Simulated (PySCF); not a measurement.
Gas-phase reaction: GaH + N + 5 H ⇌ GaH3.NH3

Computed with PySCF (xtb for GFN2) and rigid-rotor harmonic-oscillator thermochemistry at 1 bar. † marks an energy on the PBE0/def2-TZVP geometry and frequencies; other levels use their own. MP2 freezes the core. 6-31G* has spherical d functions here. Open shells (unrestricted): N (multiplicity 4), H (multiplicity 2); the rest are closed-shell singlets. GFN2 has no spin-polarisation term. B3LYP is the form with VWN-RPA correlation. Ga: all electrons, no relativistic terms. Adducts (GaH3.NH3) have no counterpoise correction, and HF, PBE, BLYP, B3LYP and PBE0 lack dispersion. GaH, GaH3.NH3: computed as isolated molecules; such fragments, hydroxides, amides, oligomers or adducts are transient or little studied in the gas. MP2 isn't extrapolated to the basis-set limit; its ΔH°(298 K) is -1651.7 kJ in def2-SVP and -1727.8 kJ in def2-TZVPP. The harmonic model lacks anharmonicity and excited electronic states, which grow with temperature; levels with a mode under 35 cm⁻¹ are left out. Soft modes under 120 cm⁻¹ make the harmonic entropy rough for GaH3.NH3.

```csv
level,"ΔE electronic, kJ","ΔH°(298 K), kJ","ΔS°(298 K), J/K","ΔG°(1800 K), kJ"
B3LYP/6-31G*,-1841,-1727,-643,-492
B3LYP/def2-TZVP†,-1861,-1746,-643,-511
GFN2-xTB,-2361,-2254,-642,-1025
MP2/def2-TZVPP†,-1843,-1728,-643,-493
PBE/def2-TZVP†,-1863,-1748,-643,-513
PBE0/def2-QZVP†,-1857,-1742,-643,-507
PBE0/def2-SVP†,-1855,-1740,-643,-505
PBE0/def2-TZVP,-1849,-1734,-643,-499
r2SCAN/def2-TZVP†,-1874,-1759,-643,-524
ωB97M-V/def2-TZVP†,-1878,-1764,-643,-528
```
ΔH° is lowest at GFN2-xTB and highest at B3LYP/6-31G*. No reference value is set beside these.
